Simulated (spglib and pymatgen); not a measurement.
# ZrCl$_{3}$ structure problem

```
CELL_PARAMETERS angstrom
     11.65171    -6.69639     0.00000
     11.65171     6.69639     0.00000
     -1.97020     0.00000     6.57289
ATOMIC_POSITIONS crystal
  Zr 0.08490 0.08490 0.50010
  Zr 0.91510 0.91510 0.49990
  Zr 0.32920 0.08440 0.50010
  Zr 0.67080 0.91560 0.49990
  Zr 0.91560 0.67080 0.49990
  Zr 0.08440 0.32920 0.50010
  Cl 0.02110 0.02110 0.74940
  Cl 0.97890 0.97890 0.25060
  Cl 0.27490 0.01130 0.74330
  Cl 0.72510 0.98870 0.25670
  Cl 0.98870 0.72510 0.25670
  Cl 0.01130 0.27490 0.74330
  Cl 0.23380 0.97020 0.25670
  Cl 0.76620 0.02980 0.74330
  Cl 0.02980 0.76620 0.74330
  Cl 0.97020 0.23380 0.25670
  Cl 0.27390 0.27390 0.74440
  Cl 0.72610 0.72610 0.25560
  Cl 0.23270 0.23270 0.25640
  Cl 0.76730 0.76730 0.74360
  Cl 0.47890 0.97870 0.25100
  Cl 0.52110 0.02130 0.74900
  Cl 0.02130 0.52110 0.74900
  Cl 0.97870 0.47890 0.25100
```

Problem. Compute the reciprocal basis b1, b2, b3 (a_i·b_j = 2π δ_ij).

Solution. rows in 1/Å:
```
 0.2696  -0.4691   0.0808
 0.2696   0.4691   0.0808
 0.0000   0.0000   0.9559
```

Zone volume 0.2418 Å⁻³.

Problem. How many irreducible k-points remain of a Γ-centred 4×4×8 mesh, with time reversal?

Solution. 44 of 128.

Coordinates from mp-1192044 of the Materials Project (computed, not measured). Analysis: spglib and pymatgen, 0.01 Å.
